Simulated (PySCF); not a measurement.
Gas-phase reaction: SiH2Cl2 + SiH4 = Si2H6 + 2 Cl

Computed with PySCF and rigid-rotor harmonic-oscillator thermochemistry at 1 bar. † marks an energy on the PBE0/def2-TZVP geometry and frequencies; other levels use their own. MP2 and CCSD(T) freeze the core. Open shells (unrestricted): Cl (multiplicity 2, electronic degeneracy 6); the rest are closed-shell singlets. Spin-orbit splitting is ignored; it lowers the true energy and changes the entropy of Cl. MP2 isn't extrapolated to the basis-set limit; its ΔH°(298 K) is 565.6 kJ in def2-SVP and 624.5 kJ in def2-TZVPP. CCSD(T) isn't extrapolated to the basis-set limit; its ΔH°(298 K) is 534.1 kJ in def2-SVP and 579.6 kJ in def2-TZVPP. The harmonic model lacks anharmonicity and excited electronic states, which grow with temperature; levels with a mode under 35 cm⁻¹ are left out. Internal rotation in Si2H6 is treated as a harmonic vibration of one conformer, which makes the entropy rough.

```json
[
 {"level": "CCSD(T)/def2-TZVPP†", "ΔE electronic, kJ": "583", "ΔH°(298 K), kJ": "580", "ΔS°(298 K), J/K": "119", "ΔG°(2500 K), kJ": "244"},
 {"level": "M06-2X/def2-TZVP†", "ΔE electronic, kJ": "615", "ΔH°(298 K), kJ": "611", "ΔS°(298 K), J/K": "119", "ΔG°(2500 K), kJ": "275"},
 {"level": "MP2/def2-TZVPP†", "ΔE electronic, kJ": "628", "ΔH°(298 K), kJ": "624", "ΔS°(298 K), J/K": "119", "ΔG°(2500 K), kJ": "288"},
 {"level": "PBE0/def2-TZVP", "ΔE electronic, kJ": "595", "ΔH°(298 K), kJ": "592", "ΔS°(298 K), J/K": "119", "ΔG°(2500 K), kJ": "256"},
 {"level": "r2SCAN/def2-TZVP†", "ΔE electronic, kJ": "608", "ΔH°(298 K), kJ": "605", "ΔS°(298 K), J/K": "119", "ΔG°(2500 K), kJ": "269"}
]
```
ΔH° is lowest at CCSD(T)/def2-TZVPP† and highest at MP2/def2-TZVPP†. No reference value is set beside these.
